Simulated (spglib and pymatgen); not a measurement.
**TmGaAg in C2/m**

```cif
data_Ag4Ga4Tm4
_chemical_formula_sum 'Tm4 Ga4 Ag4'
_space_group_name_H-M_alt 'C2/m'
_space_group_IT_number 12
_space_group_name_Hall '-C 2y'
_cell_length_a 10.38225
_cell_length_b 4.45901
_cell_length_c 7.00832
_cell_angle_alpha 90.000
_cell_angle_beta 131.738
_cell_angle_gamma 90.000
loop_
_atom_site_label
_atom_site_type_symbol
_atom_site_symmetry_multiplicity
_atom_site_Wyckoff_symbol
_atom_site_fract_x
_atom_site_fract_y
_atom_site_fract_z
_atom_site_occupancy
Tm1 Tm 4 i 0.03394 0.50000 0.28998 1
Ga1 Ga 4 i 0.15826 0.00000 0.11924 1
Ag1 Ag 4 i 0.17307 0.00000 0.71964 1
```

How many optical modes are there at Γ, of which symmetry, and which show in IR and Raman spectra?

Point group 2/m, 6 atoms in the primitive cell, 18 modes. Γ = 6Ag + 3Bg + 3Au + 6Bu. Acoustic: Au + 2Bu. IR active: 2Au + 4Bu. Raman active: 6Ag + 3Bg. Silent: none. (Labels as in phonopy's character tables, standard setting.)

Structure: Materials Project mp-1216629, relaxed with DFT. (spglib and pymatgen; tolerance 0.01 Å.)
